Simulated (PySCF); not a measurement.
Gas-phase reaction: 5 CH2FCF3 + C2H4 ⇌ 4 C2HF5 + C4H10 (isobutane)

Energies from PySCF (xtb for GFN2), thermal terms from the rigid-rotor harmonic-oscillator model, ideal gas at 1 bar. † marks an energy on the PBE0/def2-TZVP geometry and frequencies; other levels use their own. 6-31G* has spherical d functions here. All species are closed-shell singlets. The harmonic model lacks anharmonicity and excited electronic states, which grow with temperature; levels with a mode under 35 cm⁻¹ are left out. Internal rotation in CH2FCF3, C2HF5, C4H10 (isobutane) is treated as a harmonic vibration of one conformer, which makes the entropy rough.

ΔH° and ΔS° at 298 K: BLYP/def2-TZVP† -56 kJ, -174 J/K; GFN2-xTB -47 kJ, -169 J/K; HF/6-31G* -101 kJ, -177 J/K; HF/def2-TZVP† -58 kJ, -174 J/K.

Q: With the heat capacities included, give log10 K (1 bar) at 500, 600, 1000, 1800, 2500 K from BLYP/def2-TZVP†, GFN2-xTB, HF/6-31G*, HF/def2-TZVP†.

A: 
```json
[
 {"T (K)": "500", "BLYP/def2-TZVP†": "-3.2", "GFN2-xTB": "-3.9", "HF/6-31G*": "1.3", "HF/def2-TZVP†": "-3.0"},
 {"T (K)": "600", "BLYP/def2-TZVP†": "-4.1", "GFN2-xTB": "-4.7", "HF/6-31G*": "-0.4", "HF/def2-TZVP†": "-3.9"},
 {"T (K)": "1000", "BLYP/def2-TZVP†": "-5.9", "GFN2-xTB": "-6.2", "HF/6-31G*": "-3.7", "HF/def2-TZVP†": "-5.8"},
 {"T (K)": "1800", "BLYP/def2-TZVP†": "-6.9", "GFN2-xTB": "-7.1", "HF/6-31G*": "-5.8", "HF/def2-TZVP†": "-6.8"},
 {"T (K)": "2500", "BLYP/def2-TZVP†": "-7.2", "GFN2-xTB": "-7.3", "HF/6-31G*": "-6.4", "HF/def2-TZVP†": "-7.1"}
]
```
